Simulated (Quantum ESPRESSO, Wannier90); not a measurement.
## Tight-binding from DFT: AlNi3 (Cu3Au type)

```xyz
4
Lattice="3.5231 0.0000 0.0000 0.0000 3.5231 0.0000 0.0000 0.0000 3.5231" Properties=species:S:1:pos:R:3 pbc="T T T"
Al     0.0000     0.0000     0.0000
Ni     0.0000     1.7615     1.7615
Ni     1.7615     0.0000     1.7615
Ni     1.7615     1.7615     0.0000
```
Starting moments (μB, in the order of the record's atoms Al Ni Ni Ni): 0.0 2.0 2.0 2.0.

Structure: Materials Project mp-2593, symmetrised, not relaxed again. Not found in the COD (Crystallography Open Database) copy used; not checked further. Computed values, not measurements, from PBEsol: Quantum ESPRESSO (norm-conserving PseudoDojo potentials, cutoff 79 Ry, spinors with spin-orbit coupling, ferromagnetic start along z) on a Γ-centred 4×4×4 mesh, then Wannier90. Density: 12×12×12 mesh, cold smearing 0.01 Ry. Only the ferromagnetic state was computed; other magnetic orders were not tried.

A tight-binding model is made by disentanglement and projection with no localisation steps (num_iter = 0), so the 62 orbitals stay atom-like: hydrogen-like Al: s;p; Ni: s;p;d, axes along x, y, z; frozen window up to 3.00 eV relative to the Fermi level. It follows pw.x to 25 meV rms for states up to 1.0 eV relative to the Fermi level. Matrix elements depend on this choice of orbitals and windows.

The 20 largest hoppings ⟨m,0|H|n,R⟩ between different sites (one of each Hermitian pair; signs follow the real orbitals' lobes; the list may end inside a set of equal values):

| m | n | R | distance of the centres (Å) | t (eV) | Im t (eV) |
|---|---|---|---|---|---|
| Ni4 px↓ | Ni2 pz↓ | 0 0 0 | 2.49 | -2.246 | 0.000 |
| Ni4 py↓ | Ni3 pz↓ | 0 0 0 | 2.49 | -2.246 | 0.000 |
| Ni2 pz↓ | Ni4 px↓ | 0 0 1 | 2.49 | 2.246 | 0.000 |
| Ni3 pz↓ | Ni4 py↓ | 0 0 1 | 2.49 | 2.246 | 0.000 |
| Ni4 py↓ | Ni3 pz↓ | 0 1 -1 | 2.49 | -2.246 | 0.000 |
| Ni4 py↓ | Ni3 pz↓ | 0 1 0 | 2.49 | 2.246 | 0.000 |
| Ni4 px↓ | Ni2 pz↓ | 1 0 -1 | 2.49 | -2.246 | 0.000 |
| Ni4 px↓ | Ni2 pz↓ | 1 0 0 | 2.49 | 2.246 | 0.000 |
| Ni3 px↓ | Ni2 py↓ | 0 0 0 | 2.49 | -2.245 | -0.005 |
| Ni2 py↓ | Ni3 px↓ | 0 1 0 | 2.49 | 2.245 | 0.005 |
| Ni3 px↓ | Ni2 py↓ | 1 -1 0 | 2.49 | -2.245 | -0.005 |
| Ni3 px↓ | Ni2 py↓ | 1 0 0 | 2.49 | 2.245 | -0.005 |
| Ni3 px↑ | Ni2 py↑ | 0 0 0 | 2.49 | -2.242 | 0.004 |
| Ni2 py↑ | Ni3 px↑ | 0 1 0 | 2.49 | 2.242 | -0.004 |
| Ni3 px↑ | Ni2 py↑ | 1 -1 0 | 2.49 | -2.242 | 0.004 |
| Ni3 px↑ | Ni2 py↑ | 1 0 0 | 2.49 | 2.242 | 0.004 |
| Ni4 px↑ | Ni2 pz↑ | 0 0 0 | 2.49 | -2.242 | 0.000 |
| Ni4 py↑ | Ni3 pz↑ | 0 0 0 | 2.49 | -2.242 | 0.000 |
| Ni2 pz↑ | Ni4 px↑ | 0 0 1 | 2.49 | 2.242 | 0.000 |
| Ni3 pz↑ | Ni4 py↑ | 0 0 1 | 2.49 | 2.242 | 0.000 |
